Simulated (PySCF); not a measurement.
Gas-phase reaction: CH3CF3 → CH2CHF + F2

Method: PySCF energies (xtb for GFN2) plus ideal-gas RRHO corrections (1 bar). † marks an energy on the PBE0/def2-TZVP geometry and frequencies; other levels use their own. MP2 freezes the core. 6-31G* has spherical d functions here. All species are closed-shell singlets. B3LYP is the form with VWN-RPA correlation. MP2 isn't extrapolated to the basis-set limit; its ΔH°(298 K) is 658.4 kJ in def2-SVP and 641.1 kJ in def2-TZVPP. The harmonic model lacks anharmonicity and excited electronic states, which grow with temperature; levels with a mode under 35 cm⁻¹ are left out. Internal rotation in CH3CF3 is treated as a harmonic vibration of one conformer, which makes the entropy rough.

ΔH° and ΔS° at 298 K: B3LYP/6-31G* 615 kJ, 168 J/K; B3LYP/def2-TZVP† 592 kJ, 168 J/K; GFN2-xTB 520 kJ, 164 J/K; MP2/def2-SVP† 658 kJ, 168 J/K; MP2/def2-TZVPP† 641 kJ, 168 J/K; PBE/def2-TZVP† 585 kJ, 168 J/K.

Q: With the heat capacities included, give log10 K (1 bar) at 800, 1000, 1400, 1800, 2000 K from B3LYP/6-31G*, B3LYP/def2-TZVP†, GFN2-xTB, MP2/def2-SVP†, MP2/def2-TZVPP†, PBE/def2-TZVP†.

A: 
```
T (K)  B3LYP/6-31G*  B3LYP/def2-TZVP†  GFN2-xTB  MP2/def2-SVP†  MP2/def2-TZVPP†  PBE/def2-TZVP†
-----  ------------  ----------------  --------  -------------  ---------------  --------------
800           -31.4             -29.9     -25.4          -34.2            -33.1           -29.4
1000          -23.4             -22.2     -18.7          -25.7            -24.8           -21.8
1400          -14.3             -13.5     -11.0          -15.9            -15.3           -13.2
1800           -9.3              -8.6      -6.8          -10.6            -10.1            -8.4
2000           -7.5              -7.0      -5.3           -8.7             -8.2            -6.8
```
